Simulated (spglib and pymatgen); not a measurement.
Cs₂Ti₄O₉: a form to analyse

Space group C2/m (No. 12); a = 20.348 Å, b = 3.828 Å, c = 12.101 Å, α = 90.00°, β = 107.10°, γ = 90.00°

| atom | site | symmetry | x | y | z |
|---|---|---|---|---|---|
| Cs | 4i | m | 0.0864 | 0.5000 | 0.0829 |
| Cs | 4i | m | 0.0155 | 0.5000 | 0.3391 |
| Ti | 4i | m | 0.2469 | 0.0000 | 0.1660 |
| Ti | 4i | m | 0.2081 | 0.0000 | 0.3974 |
| Ti | 4i | m | 0.1706 | 0.0000 | 0.6238 |
| Ti | 4i | m | 0.1341 | 0.0000 | 0.8580 |
| O | 4i | m | 0.2666 | 0.5000 | 0.2002 |
| O | 4i | m | 0.1716 | 0.0000 | 0.2432 |
| O | 4i | m | 0.1346 | 0.0000 | 0.4612 |
| O | 4i | m | 0.3033 | 0.0000 | 0.3597 |
| O | 4i | m | 0.0522 | 0.0000 | 0.8734 |
| O | 4i | m | 0.1892 | 0.0000 | 0.0251 |
| O | 4i | m | 0.2679 | 0.0000 | 0.5781 |
| O | 4i | m | 0.3403 | 0.0000 | 0.1452 |
| O | 4i | m | 0.0992 | 0.0000 | 0.6798 |

**Question.** Compute the powder pattern for Cu Kα radiation (λ = 1.54184 Å).

**Answer.** Simulated powder pattern, Cu Kα, λ = 1.54184 Å (kinematic, ideal powder, no thermal factors, no anomalous dispersion; the 30 strongest lines at most, above 1 %, up to 2θ = 90°):

```json
[
 {"2θ (°)": "21.81", "d (Å)": "4.074", "I/Imax (%)": "59", "hkl": "(401)"},
 {"2θ (°)": "22.16", "d (Å)": "4.011", "I/Imax (%)": "60", "hkl": "(-2 0 3)"},
 {"2θ (°)": "23.69", "d (Å)": "3.756", "I/Imax (%)": "32", "hkl": "(110)"},
 {"2θ (°)": "24.90", "d (Å)": "3.576", "I/Imax (%)": "39", "hkl": "(-4 0 3)"},
 {"2θ (°)": "27.05", "d (Å)": "3.296", "I/Imax (%)": "91", "hkl": "(310)"},
 {"2θ (°)": "27.21", "d (Å)": "3.277", "I/Imax (%)": "14", "hkl": "(402)"},
 {"2θ (°)": "27.30", "d (Å)": "3.267", "I/Imax (%)": "17", "hkl": "(-6 0 2)"},
 {"2θ (°)": "29.26", "d (Å)": "3.052", "I/Imax (%)": "100", "hkl": "(311)"},
 {"2θ (°)": "30.36", "d (Å)": "2.944", "I/Imax (%)": "24", "hkl": "(-6 0 3)"},
 {"2θ (°)": "30.76", "d (Å)": "2.907", "I/Imax (%)": "46", "hkl": "(601)"},
 {"2θ (°)": "30.93", "d (Å)": "2.891", "I/Imax (%)": "49", "hkl": "(004)"},
 {"2θ (°)": "32.32", "d (Å)": "2.770", "I/Imax (%)": "37", "hkl": "(-1 1 3)"},
 {"2θ (°)": "33.01", "d (Å)": "2.714", "I/Imax (%)": "84", "hkl": "(-3 1 3)"},
 {"2θ (°)": "33.24", "d (Å)": "2.695", "I/Imax (%)": "24", "hkl": "(312)"},
 {"2θ (°)": "33.30", "d (Å)": "2.691", "I/Imax (%)": "17", "hkl": "(-5 1 2)"},
 {"2θ (°)": "35.33", "d (Å)": "2.541", "I/Imax (%)": "22", "hkl": "(511)"},
 {"2θ (°)": "35.60", "d (Å)": "2.522", "I/Imax (%)": "24", "hkl": "(-8 0 2)"},
 {"2θ (°)": "37.49", "d (Å)": "2.399", "I/Imax (%)": "23", "hkl": "(-8 0 3)"},
 {"2θ (°)": "39.39", "d (Å)": "2.288", "I/Imax (%)": "28", "hkl": "(-7 1 2)"},
 {"2θ (°)": "40.44", "d (Å)": "2.231", "I/Imax (%)": "17", "hkl": "(114)"},
 {"2θ (°)": "42.76", "d (Å)": "2.115", "I/Imax (%)": "44", "hkl": "(205)+(711)"},
 {"2θ (°)": "44.67", "d (Å)": "2.028", "I/Imax (%)": "21", "hkl": "(314)"},
 {"2θ (°)": "46.79", "d (Å)": "1.942", "I/Imax (%)": "17", "hkl": "(-9 1 2)"},
 {"2θ (°)": "47.51", "d (Å)": "1.914", "I/Imax (%)": "50", "hkl": "(020)"},
 {"2θ (°)": "52.15", "d (Å)": "1.754", "I/Imax (%)": "17", "hkl": "(-5 1 6)"},
 {"2θ (°)": "53.98", "d (Å)": "1.699", "I/Imax (%)": "12", "hkl": "(10 0 2)"},
 {"2θ (°)": "57.67", "d (Å)": "1.598", "I/Imax (%)": "15", "hkl": "(621)"},
 {"2θ (°)": "57.77", "d (Å)": "1.596", "I/Imax (%)": "15", "hkl": "(024)"},
 {"2θ (°)": "60.83", "d (Å)": "1.523", "I/Imax (%)": "13", "hkl": "(-11 1 5)"},
 {"2θ (°)": "65.82", "d (Å)": "1.419", "I/Imax (%)": "15", "hkl": "(225)"}
]
```

Structure: Materials Project mp-1213715, relaxed with DFT. By spglib and pymatgen, symprec 0.01 Å.
